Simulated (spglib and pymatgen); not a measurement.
Space group P-1 (No. 2); a = 6.6107 Å, b = 6.7048 Å, c = 6.9570 Å, α = 89.40°, β = 88.00°, γ = 78.86°

```json
[
 {"atom": "Na", "site": "2i", "symmetry": "1", "x": "0.2312", "y": "0.1951", "z": "0.5353"},
 {"atom": "Y", "site": "2i", "symmetry": "1", "x": "0.7895", "y": "0.3000", "z": "0.0543"},
 {"atom": "Cl", "site": "2i", "symmetry": "1", "x": "0.6089", "y": "0.2065", "z": "0.3679"},
 {"atom": "Cl", "site": "2i", "symmetry": "1", "x": "0.0967", "y": "0.0027", "z": "0.2080"},
 {"atom": "Cl", "site": "2i", "symmetry": "1", "x": "0.0482", "y": "0.5028", "z": "0.2451"},
 {"atom": "Cl", "site": "2i", "symmetry": "1", "x": "0.5676", "y": "0.6880", "z": "0.1204"}
]
```

Describe the stacking of atomic layers parallel to (001) and the surface mesh of an ideal cut.

Surface mesh 6.611 Å × 6.705 Å, angle 101.1°, area 43.49 Å². The stacking repeats (up to a lateral shift) every 6.953 Å. Layers (atoms within 0.1 Å grouped), per mesh:

```
layer  height (Å)  atoms  formal charge  gap to next (Å)
-----  ----------  -----  -------------  ---------------
1            0.00     Cl             -1             0.67
2            0.67     Na             +1             0.49
3            1.16     Na             +1             0.67
4            1.84     Cl             -1             0.85
5            2.69     Cl             -1             0.26
6            2.95     Cl             -1             0.61
7            3.56     Cl             -1             0.46
8            4.02      Y             +3             0.76
9            4.77      Y             +3             0.46
10           5.23     Cl             -1             0.61
11           5.84     Cl             -1             0.26
12           6.10     Cl             -1             0.85
```

With formal charges Na +1, Y +3, Cl -1: the layers are charged, but a repeat unit that starts at layer 1 has no dipole, Tasker type II (non-polar for that cut).

Coordinates from mp-1209960 of the Materials Project (computed, not measured). (spglib and pymatgen; tolerance 0.01 Å.)
